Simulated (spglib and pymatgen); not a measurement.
Space group I4/mmm (No. 139); a = b = 7.0243 Å, c = 14.1272 Å, α = β = γ = 90.00°

```json
[
 {"atom": "K", "site": "4d", "symmetry": "-4m2", "x": "0.0000", "y": "0.5000", "z": "0.2500"},
 {"atom": "K", "site": "2b", "symmetry": "4/mmm", "x": "0.0000", "y": "0.0000", "z": "0.5000"},
 {"atom": "Cs", "site": "2a", "symmetry": "4/mmm", "x": "0.0000", "y": "0.0000", "z": "0.0000"}
]
```

**Question.** List all atoms of the conventional cell.

**Answer.** 8 atoms, in fractional coordinates:

| atom | x | y | z |
|---|---|---|---|
| K | 0.0000 | 0.5000 | 0.2500 |
| K | 0.0000 | 0.5000 | 0.7500 |
| K | 0.5000 | 0.0000 | 0.2500 |
| K | 0.5000 | 0.0000 | 0.7500 |
| K | 0.0000 | 0.0000 | 0.5000 |
| K | 0.5000 | 0.5000 | 0.0000 |
| Cs | 0.0000 | 0.0000 | 0.0000 |
| Cs | 0.5000 | 0.5000 | 0.5000 |

The structure is the DFT-relaxed one (GGA, GGA+U or r2SCAN) of Materials Project entry mp-1183958. (spglib and pymatgen; tolerance 0.01 Å.)
